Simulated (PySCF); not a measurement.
Gas-phase reaction: HCl + 4 GeH3 ⇌ GeHCl + 3 GeH4

Method: PySCF energies (xtb for GFN2) plus ideal-gas RRHO corrections (1 bar). † marks an energy on the PBE0/def2-TZVP geometry and frequencies; other levels use their own. Open shells (unrestricted): GeH3 (multiplicity 2); the rest are closed-shell singlets. GFN2 has no spin-polarisation term. Ge: all electrons, no relativistic terms. GeH3, GeHCl: computed as isolated molecules; such fragments, hydroxides, amides, oligomers or adducts are transient or little studied in the gas.

GFN2-xTB gives ΔH°(298 K) = -684 kJ.

Q: What do BLYP/def2-TZVP†, PBE0/def2-QZVP†, PBE0/def2-SVP† give?

A: BLYP/def2-TZVP†: -487 kJ; PBE0/def2-QZVP†: -465 kJ; PBE0/def2-SVP†: -474 kJ. For scale, ΔH°(298 K) is -684 kJ at this level, -497 kJ at ωB97M-V/def2-TZVP†, and runs from -684 to -355 kJ over the 20 levels computed († marks an energy on the PBE0/def2-TZVP geometry).
